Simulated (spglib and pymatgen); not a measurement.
```cif
data_Ag2As4Tb2
_chemical_formula_sum 'Tb2 Ag2 As4'
_space_group_name_H-M_alt 'P4/nmm :1'
_space_group_IT_number 129
_space_group_name_Hall 'P 4ab 2ab -1ab'
_cell_length_a 3.95434
_cell_length_b 3.95434
_cell_length_c 10.52636
_cell_angle_alpha 90.000
_cell_angle_beta 90.000
_cell_angle_gamma 90.000
loop_
_space_group_symop_operation_xyz
  'x, y, z'
  '-y+1/2, x+1/2, z'
  '-x, -y, z'
  'y+1/2, -x+1/2, z'
  'x+1/2, -y+1/2, -z'
  '-y, -x, -z'
  '-x+1/2, y+1/2, -z'
  'y, x, -z'
  '-x+1/2, -y+1/2, -z'
  'y, -x, -z'
  'x+1/2, y+1/2, -z'
  '-y, x, -z'
  '-x, y, z'
  'y+1/2, x+1/2, z'
  'x, -y, z'
  '-y+1/2, -x+1/2, z'
loop_
_atom_site_label
_atom_site_type_symbol
_atom_site_symmetry_multiplicity
_atom_site_Wyckoff_symbol
_atom_site_fract_x
_atom_site_fract_y
_atom_site_fract_z
_atom_site_occupancy
Tb1 Tb 2 c 0.00000 0.50000 0.22463 1
Ag1 Ag 2 b 0.50000 0.50000 0.50000 1
As1 As 2 a 0.00000 0.00000 0.00000 1
As2 As 2 c 0.50000 0.00000 0.31580 1
```

Q: Which lines does a powder of this crystal give with Cu Kα radiation (λ = 1.54184 Å)?

A: Simulated powder pattern, Cu Kα, λ = 1.54184 Å (kinematic, ideal powder, no thermal factors, no anomalous dispersion; the 30 strongest lines at most, above 1 %, up to 2θ = 90°):

| 2θ (°) | d (Å) | I/Imax (%) | hkl |
|---|---|---|---|
| 8.40 | 10.526 | 8.3 | (001) |
| 24.04 | 3.702 | 13 | (101) |
| 28.23 | 3.161 | 14 | (102) |
| 34.07 | 2.632 | 19 | (004) |
| 34.16 | 2.625 | 10 | (103) |
| 36.38 | 2.469 | 100 | (112) |
| 41.21 | 2.191 | 14 | (104) |
| 45.90 | 1.977 | 30 | (200) |
| 47.44 | 1.916 | 1.3 | (114) |
| 49.02 | 1.858 | 6.1 | (105) |
| 52.13 | 1.754 | 1.4 | (006) |
| 52.47 | 1.744 | 3.4 | (211) |
| 54.76 | 1.676 | 4.5 | (212) |
| 57.47 | 1.604 | 5.4 | (106) |
| 58.38 | 1.581 | 15 | (204) |
| 58.44 | 1.579 | 4.4 | (213) |
| 62.50 | 1.486 | 6.2 | (116) |
| 63.37 | 1.468 | 7.5 | (214) |
| 66.53 | 1.406 | 2.3 | (107) |
| 66.93 | 1.398 | 9.6 | (220) |
| 69.41 | 1.354 | 4.3 | (215) |
| 71.96 | 1.312 | 2.0 | (206) |
| 76.26 | 1.248 | 1.5 | (108) |
| 76.48 | 1.245 | 4.7 | (216) |
| 77.28 | 1.235 | 6.7 | (224) |
| 78.64 | 1.217 | 21 | (312) |
| 80.19 | 1.197 | 1.6 | (207) |
| 80.71 | 1.191 | 2.9 | (118) |
| 81.71 | 1.179 | 1.8 | (304) |
| 84.59 | 1.146 | 2.4 | (217) |

Structure: Materials Project mp-1206043, relaxed with DFT. Worked out with spglib and pymatgen to 0.01 Å.
